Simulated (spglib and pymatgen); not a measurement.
## CaMg₂Ni₉ in R-3m

```cif
data_Ca3Mg6Ni27
_chemical_formula_sum 'Ca3 Mg6 Ni27'
_space_group_name_H-M_alt 'R-3m :H'
_space_group_IT_number 166
_space_group_name_Hall '-R 3 2"'
_cell_length_a 4.85206
_cell_length_b 4.85206
_cell_length_c 23.55413
_cell_angle_alpha 90.000
_cell_angle_beta 90.000
_cell_angle_gamma 120.000
loop_
_atom_site_label
_atom_site_type_symbol
_atom_site_symmetry_multiplicity
_atom_site_Wyckoff_symbol
_atom_site_fract_x
_atom_site_fract_y
_atom_site_fract_z
_atom_site_occupancy
Ca1 Ca 3 a 0.00000 0.00000 0.00000 1
Mg1 Mg 6 c 0.00000 0.00000 0.14331 1
Ni1 Ni 18 h 0.50133 0.00265 0.08464 1
Ni2 Ni 3 b 0.00000 0.00000 0.50000 1
Ni3 Ni 6 c 0.00000 0.00000 0.33344 1
```

Task: Describe the stacking of atomic layers parallel to (100) and the surface mesh of an ideal cut.

Result: Surface mesh 4.852 Å × 23.554 Å, angle 90.0°, area 114.29 Å². The stacking repeats (up to a lateral shift) every 1.401 Å. Layers (atoms within 0.1 Å grouped), per mesh:

```tsv
layer	height (Å)	atoms	gap to next (Å)
1	0.01	Ni5 Ca Mg2	0.70
2	0.71	Ni4	0.70
```

The structure is the DFT-relaxed one (GGA, GGA+U or r2SCAN) of Materials Project entry mp-12695. Analysis: spglib and pymatgen, 0.01 Å.
